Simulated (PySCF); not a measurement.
CH₆OSSiZn, singlet, geometry from GFN2-xTB (such geometries of metal compounds can be far from the true shape), with bond 6-3 at 1.4 times its length; PySCF with CASSCF(2,2)/STO-3G.

The PySCF input:
```python
from pyscf import gto, scf, mcscf
import numpy

mol = gto.M(
    atom='''
Zn   -0.031386    0.354483   -0.686681
S    -1.988131    1.217171   -0.077101
C    -2.102120    0.265993    1.477667
H    -2.351751   -0.769275    1.263167
H    -2.907144    0.729561    2.040030
H    -0.801968    0.363071    2.262195
O     1.110561   -0.667397    0.179231
Si    2.459921   -1.526108    0.352923
H     2.432276   -2.664170   -0.573142
H     2.418116   -1.955502    1.752900
H     3.622945   -0.676430    0.072278
''',
    basis='sto-3g',
    charge=0,
    spin=0,
    verbose=4,
)

mf = scf.RHF(mol)
mf.kernel()
mc = mcscf.CASSCF(mf, 2, 2)
mc.fix_spin_(ss=0.0)
mc.kernel()
occ = numpy.linalg.eigvalsh(mc.fcisolver.make_rdm1(mc.ci, mc.ncas, mc.nelecas))[::-1]
ss = mc.fcisolver.spin_square(mc.ci, mc.ncas, mc.nelecas)[0]
print('natural occupations', occ.round(4), ' <S^2>', round(ss, 4))
```

### Question
Predict the main parts of the log of this PySCF run.

### Answer

```
PySCF version 2.14.0

[INPUT] verbose = 4
[INPUT] num. atoms = 11
[INPUT] num. electrons = 80
[INPUT] charge = 0
[INPUT] spin (= nelec alpha-beta = 2S) = 0
[INPUT] symmetry False subgroup None
[INPUT] Mole.unit = angstrom
[INPUT] Symbol           X                Y                Z      unit          X                Y                Z       unit  Magmom
[INPUT]  1 Zn    -0.031386000000   0.354483000000  -0.686681000000 AA   -0.059310944146   0.669875785814  -1.297639024942 Bohr   0.0
[INPUT]  2 S     -1.988131000000   1.217171000000  -0.077101000000 AA   -3.757023089758   2.300119836763  -0.145699773930 Bohr   0.0
[INPUT]  3 C     -2.102120000000   0.265993000000   1.477667000000 AA   -3.972431080971   0.502653921051   2.792385933308 Bohr   0.0
[INPUT]  4 H     -2.351751000000  -0.769275000000   1.263167000000 AA   -4.444165303172  -1.453719064475   2.387039679588 Bohr   0.0
[INPUT]  5 H     -2.907144000000   0.729561000000   2.040030000000 AA   -5.493705964673   1.378670481164   3.855097985896 Bohr   0.0
[INPUT]  6 H     -0.801968000000   0.363071000000   2.262195000000 AA   -1.515499880665   0.686104753772   4.274928990360 Bohr   0.0
[INPUT]  7 O      1.110561000000  -0.667397000000   0.179231000000 AA    2.098656134623  -1.261197546356   0.338697503032 Bohr   0.0
[INPUT]  8 Si     2.459921000000  -1.526108000000   0.352923000000 AA    4.648576978066  -2.883926156508   0.666927813060 Bohr   0.0
[INPUT]  9 H      2.432276000000  -2.664170000000  -0.573142000000 AA    4.596335499353  -5.034551649283  -1.083081410485 Bohr   0.0
[INPUT] 10 H      2.418116000000  -1.955502000000   1.752900000000 AA    4.569576977429  -3.695363216039   3.312500923750 Bohr   0.0
[INPUT] 11 H      3.622945000000  -0.676430000000   0.072278000000 AA    6.846373814362  -1.278267442440   0.136585624831 Bohr   0.0

nuclear repulsion = 488.314715166981
number of shells = 30
number of NR pGTOs = 156
number of NR cGTOs = 52
basis = sto-3g
ecp = {}

******** <class 'pyscf.scf.hf.RHF'> ********
method = RHF
initial guess = minao
damping factor = 0
level_shift factor = 0
DIIS = <class 'pyscf.scf.diis.CDIIS'>
diis_start_cycle = 1
diis_space = 8
diis_damp = 0
SCF conv_tol = 1e-09
SCF conv_tol_grad = None
SCF max_cycles = 50
direct_scf = True
direct_scf_tol = 1e-13
Set gradient conv threshold to 3.16228e-05
Initial guess from minao.
init E= -2548.17652816772
  HOMO = -0.424392475131546  LUMO = -0.283043530068692  gap/eV = 3.84630
cycle= 1 E= -2550.2253182619  delta_E= -2.05  |g|= 0.811  |ddm|=  3.9
  HOMO = 0.312126360787293  LUMO = 0.346184465825938  gap/eV = 0.92677
cycle= 2 E= -2550.54373273605  delta_E= -0.318  |g|= 0.884  |ddm|= 2.82
  HOMO = -0.0716080564210619  LUMO = 0.282809318641183  gap/eV = 9.64419
cycle= 3 E= -2550.75426810084  delta_E= -0.211  |g|= 0.221  |ddm|= 1.08
  HOMO = -0.159264714010433  LUMO = 0.242460882673959  gap/eV = 10.93151
cycle= 4 E= -2550.78108782239  delta_E= -0.0268  |g|= 0.106  |ddm|= 0.473
  HOMO = -0.18603520921275  LUMO = 0.221100531852902  gap/eV = 11.07873
cycle= 5 E= -2550.78720308878  delta_E= -0.00612  |g|= 0.0335  |ddm|= 0.235
  HOMO = -0.180046754522344  LUMO = 0.219314750274032  gap/eV = 10.86718
cycle= 6 E= -2550.78845351971  delta_E= -0.00125  |g|= 0.0117  |ddm|= 0.13
  HOMO = -0.180415556367184  LUMO = 0.219344461996093  gap/eV = 10.87802
cycle= 7 E= -2550.78864548851  delta_E= -0.000192  |g|= 0.0089  |ddm|= 0.0411
  HOMO = -0.180396436564221  LUMO = 0.219492107760964  gap/eV = 10.88152
cycle= 8 E= -2550.78881282045  delta_E= -0.000167  |g|= 0.00792  |ddm|= 0.0323
  HOMO = -0.180427855857472  LUMO = 0.219883834184221  gap/eV = 10.89304
cycle= 9 E= -2550.7890769361  delta_E= -0.000264  |g|= 0.00653  |ddm|= 0.0552
  HOMO = -0.179715164135094  LUMO = 0.221493184181316  gap/eV = 10.91744
cycle= 10 E= -2550.78951483253  delta_E= -0.000438  |g|= 0.00373  |ddm|= 0.156
  HOMO = -0.180651953777118  LUMO = 0.220956969342509  gap/eV = 10.92834
cycle= 11 E= -2550.78954947066  delta_E= -3.46e-05  |g|= 0.00187  |ddm|= 0.0287
  HOMO = -0.180534533859833  LUMO = 0.221460579679948  gap/eV = 10.93884
cycle= 12 E= -2550.7895679823  delta_E= -1.85e-05  |g|= 0.000623  |ddm|= 0.0361
  HOMO = -0.180550416864565  LUMO = 0.221498709714636  gap/eV = 10.94031
cycle= 13 E= -2550.78956858367  delta_E= -6.01e-07  |g|= 0.000555  |ddm|= 0.00372
  HOMO = -0.180552466642501  LUMO = 0.221512798776594  gap/eV = 10.94075
cycle= 14 E= -2550.78956900852  delta_E= -4.25e-07  |g|= 0.000537  |ddm|= 0.00123
  HOMO = -0.180539958972015  LUMO = 0.221515501771669  gap/eV = 10.94049
cycle= 15 E= -2550.78956968576  delta_E= -6.77e-07  |g|= 0.000515  |ddm|= 0.00193
  HOMO = -0.180531462775045  LUMO = 0.221495936645536  gap/eV = 10.93972
cycle= 16 E= -2550.78957331961  delta_E= -3.63e-06  |g|= 0.000385  |ddm|= 0.0122
  HOMO = -0.180457694428438  LUMO = 0.221501878150436  gap/eV = 10.93788
cycle= 17 E= -2550.78957667186  delta_E= -3.35e-06  |g|= 0.000169  |ddm|= 0.02
  HOMO = -0.180428728217368  LUMO = 0.221492075717158  gap/eV = 10.93682
cycle= 18 E= -2550.78957713009  delta_E= -4.58e-07  |g|= 5.31e-05  |ddm|= 0.00926
  HOMO = -0.180423060222304  LUMO = 0.221497073502437  gap/eV = 10.93680
cycle= 19 E= -2550.78957714897  delta_E= -1.89e-08  |g|= 2.59e-05  |ddm|= 0.00131
  HOMO = -0.180420999970791  LUMO = 0.221499413317029  gap/eV = 10.93681
cycle= 20 E= -2550.78957715092  delta_E= -1.96e-09  |g|= 1.47e-05  |ddm|= 0.000267
  HOMO = -0.180420687107235  LUMO = 0.22150104339068  gap/eV = 10.93685
cycle= 21 E= -2550.78957715241  delta_E= -1.49e-09  |g|= 5.09e-06  |ddm|= 0.000291
  HOMO = -0.180420889651345  LUMO = 0.221501393476311  gap/eV = 10.93686
cycle= 22 E= -2550.78957715252  delta_E= -1.06e-10  |g|= 3.73e-06  |ddm|= 5.34e-05
  HOMO = -0.180420902414302  LUMO = 0.221501323874102  gap/eV = 10.93686
Extra cycle  E= -2550.78957715253  delta_E= -1.46e-11  |g|= 3.56e-06  |ddm|= 5.89e-06
converged SCF energy = -2550.78957715253

******** <class 'pyscf.mcscf.mc1step.CASSCF'> ********
CAS (1e+1e, 2o), ncore = 39, nvir = 11
max_cycle_macro = 50
max_cycle_micro = 4
conv_tol = 1e-07
conv_tol_grad = None
orbital rotation max_stepsize = 0.02
orbital rotation threshold for CI restart = 0.01
augmented hessian ah_max_cycle = 30
augmented hessian ah_conv_tol = 1e-12
augmented hessian ah_linear dependence = 1e-14
augmented hessian ah_level shift = 1e-08
augmented hessian ah_start_tol = 2.5
augmented hessian ah_start_cycle = 3
augmented hessian ah_grad_trust_region = 3
kf_trust_region = 3
kf_interval = 4
ci_response_space = 4
ci_grad_trust_region = 3
with_dep4 0
natorb = False
canonicalization = True
sorting_mo_energy = False
ao2mo_level = 2
internal_rotation = False
******** <class 'pyscf.fci.addons.SpinPenaltyFCISolver'> ********
max. cycles = 50
conv_tol = 1e-08
davidson only = True
linear dependence = 1e-12
level shift = 0.001
max iter space = 12
nroots = 1
pspace_size = 400
spin = None
CASCI E = -2550.79231190307  S^2 = 0.0000000
Set conv_tol_grad to 0.000316228
macro iter   1 ( 21 JK    4 micro), CASSCF E = -2550.79437428359  dE = -2.06238052e-03  S^2 = 0.0000000
               |grad[o]|=0.00741  |grad[c]|=0.00838  |ddm|=0.0107  |maxRot[o]|=0.0848
macro iter   2 ( 21 JK    4 micro), CASSCF E = -2550.79495413327  dE = -5.79849677e-04  S^2 = 0.0000000
               |grad[o]|=0.00787  |grad[c]|=0.0501  |ddm|=0.0529  |maxRot[o]|=  0.3
macro iter   3 ( 21 JK    4 micro), CASSCF E = -2550.79655361185  dE = -1.59947858e-03  S^2 = 0.0000000
               |grad[o]|=0.0089  |grad[c]|=0.00579  |ddm|=0.0122  |maxRot[o]|=0.112
macro iter   4 ( 21 JK    4 micro), CASSCF E = -2550.80106152744  dE = -4.50791559e-03  S^2 = 0.0000000
               |grad[o]|=0.00727  |grad[c]|=0.0071  |ddm|=0.0154  |maxRot[o]|= 0.31
macro iter   5 ( 21 JK    4 micro), CASSCF E = -2550.81604658151  dE = -1.49850541e-02  S^2 = 0.0000000
               |grad[o]|=0.0185  |grad[c]|=0.0223  |ddm|=0.0687  |maxRot[o]|=0.309
macro iter   6 ( 21 JK    4 micro), CASSCF E = -2550.83815360603  dE = -2.21070245e-02  S^2 = 0.0000000
               |grad[o]|=0.0569  |grad[c]|=0.0364  |ddm|=0.191  |maxRot[o]|=0.251
macro iter   7 ( 21 JK    4 micro), CASSCF E = -2550.84298441911  dE = -4.83081308e-03  S^2 = 0.0000000
               |grad[o]|=0.0829  |grad[c]|=0.0643  |ddm|=0.097  |maxRot[o]|=0.159
macro iter   8 ( 21 JK    4 micro), CASSCF E = -2550.84598518875  dE = -3.00076964e-03  S^2 = 0.0000000
               |grad[o]|=0.0704  |grad[c]|=0.0257  |ddm|=0.0045  |maxRot[o]|= 0.16
macro iter   9 ( 21 JK    4 micro), CASSCF E = -2550.84854765244  dE = -2.56246369e-03  S^2 = 0.0000000
               |grad[o]|=0.0593  |grad[c]|=0.0263  |ddm|=0.0407  |maxRot[o]|=0.159
macro iter  10 ( 21 JK    4 micro), CASSCF E = -2550.85112362026  dE = -2.57596782e-03  S^2 = 0.0000000
               |grad[o]|=0.0463  |grad[c]|=0.0104  |ddm|=0.0391  |maxRot[o]|=0.0912
macro iter  11 ( 21 JK    4 micro), CASSCF E = -2550.85193207351  dE = -8.08453253e-04  S^2 = 0.0000000
               |grad[o]|=0.0223  |grad[c]|=0.0184  |ddm|=0.0504  |maxRot[o]|=0.0518
macro iter  12 ( 20 JK    4 micro), CASSCF E = -2550.85221465084  dE = -2.82577324e-04  S^2 = 0.0000000
               |grad[o]|=0.00666  |grad[c]|=0.00942  |ddm|=0.0214  |maxRot[o]|=0.0319
macro iter  13 ( 21 JK    4 micro), CASSCF E = -2550.85236263783  dE = -1.47986994e-04  S^2 = 0.0000000
               |grad[o]|=0.00435  |grad[c]|=0.00815  |ddm|=0.0332  |maxRot[o]|=0.0173
macro iter  14 ( 18 JK    4 micro), CASSCF E = -2550.85249037695  dE = -1.27739121e-04  S^2 = 0.0000000
               |grad[o]|=0.00328  |grad[c]|=0.00135  |ddm|=0.00555  |maxRot[o]|=0.0657
macro iter  15 ( 17 JK    4 micro), CASSCF E = -2550.85254247736  dE = -5.21004145e-05  S^2 = 0.0000000
               |grad[o]|=0.00219  |grad[c]|=0.000953  |ddm|=0.0124  |maxRot[o]|=0.0205
macro iter  16 ( 13 JK    4 micro), CASSCF E = -2550.85255395569  dE = -1.14783284e-05  S^2 = 0.0000000
               |grad[o]|=0.000955  |grad[c]|=0.000595  |ddm|=0.00535  |maxRot[o]|=0.0165
macro iter  17 ( 16 JK    4 micro), CASSCF E = -2550.85255730035  dE = -3.34465722e-06  S^2 = 0.0000000
               |grad[o]|=0.000487  |grad[c]|=0.000316  |ddm|=0.00232  |maxRot[o]|=0.0113
macro iter  18 ( 13 JK    4 micro), CASSCF E = -2550.85255814228  dE = -8.41926067e-07  S^2 = 0.0000000
               |grad[o]|=0.000237  |grad[c]|=0.000186  |ddm|=0.00185  |maxRot[o]|=0.00321
macro iter  19 (  3 JK    1 micro), CASSCF E = -2550.85255821181  dE = -6.95358722e-08  S^2 = 0.0000000
               |grad[o]|=0.000105  |grad[c]|=0.000131  |ddm|=0.000363  |maxRot[o]|=0.000311
1-step CASSCF converged in  19 macro (352 JK  73 micro) steps
CASSCF canonicalization
Density matrix diagonal elements [1.41198299 0.58801701]
CASSCF energy = -2550.85255821181
CASCI E = -2550.85255821181  E(CI) = -1.11242387458560  S^2 = 0.0000000
natural occupations [1.425 0.575]  <S^2> 0.0
```
